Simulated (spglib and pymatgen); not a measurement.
**Lu(SiRu)2 in I4/mmm**

Space group I4/mmm (No. 139); a = 4.1443 Å, b = 4.1443 Å, c = 9.3782 Å, α = 90.00°, β = 90.00°, γ = 90.00°

| atom | site | symmetry | x | y | z |
|---|---|---|---|---|---|
| Lu | 2a | 4/mmm | 0.0000 | 0.0000 | 0.0000 |
| Si | 4e | 4mm | 0.0000 | 0.0000 | 0.3694 |
| Ru | 4d | -4m2 | 0.0000 | 0.5000 | 0.2500 |

Question: Describe the stacking of atomic layers parallel to (110) and the surface mesh of an ideal cut.

Answer: Surface mesh 5.529 Å × 5.529 Å, angle 116.0°, area 27.48 Å². The stacking repeats (up to a lateral shift) every 2.930 Å. Layers (atoms within 0.1 Å grouped), per mesh:

```csv
layer,height (Å),atoms,gap to next (Å)
1,0.00,Ru2,1.47
2,1.47,Lu Si2,1.47
```

The structure is the DFT-relaxed one (GGA, GGA+U or r2SCAN) of Materials Project entry mp-10453. By spglib and pymatgen, symprec 0.01 Å.
